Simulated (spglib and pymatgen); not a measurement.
Given:

```
CELL_PARAMETERS angstrom
     10.76643     0.00000     0.00000
     -5.38322     9.32400     0.00000
      0.00000     0.00000     6.07553
ATOMIC_POSITIONS crystal
  Nd 0.12640 0.76904 0.96650
  Nd 0.35736 0.12640 0.46650
  Nd 0.23096 0.35736 0.96650
  Nd 0.87360 0.23096 0.46650
  Nd 0.64264 0.87360 0.96650
  Nd 0.76904 0.64264 0.46650
  Si 0.66667 0.33333 0.87651
  Si 0.33333 0.66667 0.37651
  Ag 0.00000 0.00000 0.01667
  Ag 0.00000 0.00000 0.51667
  Se 0.47796 0.58667 0.22515
  Se 0.89129 0.47796 0.72515
  Se 0.41333 0.89129 0.22515
  Se 0.52204 0.41333 0.72515
  Se 0.10871 0.52204 0.22515
  Se 0.58667 0.10871 0.72515
  Se 0.82472 0.72891 0.98350
  Se 0.09581 0.82472 0.48350
  Se 0.27109 0.09581 0.98350
  Se 0.17528 0.27109 0.48350
  Se 0.90419 0.17528 0.98350
  Se 0.72891 0.90419 0.48350
  Se 0.66667 0.33333 0.25071
  Se 0.33333 0.66667 0.75071
```

### Question
Determine the space group and list the independent atoms.

### Answer
Hexagonal, point group 6, Pearson symbol hP24; the primitive cell holds 24 atoms. Sites, in one of the equivalent choices of origin:

Space group P6₃ (No. 173); a = 10.766 Å, b = 10.766 Å, c = 6.076 Å, α = 90.00°, β = 90.00°, γ = 120.00°

```tsv
atom	site	symmetry	x	y	z
Nd	6c	1	0.3574	0.1264	0.4665
Si	2b	3..	0.3333	0.6667	0.3765
Ag	2a	3..	0.0000	0.0000	0.0167
Se	6c	1	0.1087	0.5220	0.2251
Se	6c	1	0.1753	0.2711	0.4835
Se	2b	3..	0.6667	0.3333	0.2507
```

Structure: Materials Project mp-17827, relaxed with DFT. (spglib and pymatgen; tolerance 0.01 Å.)
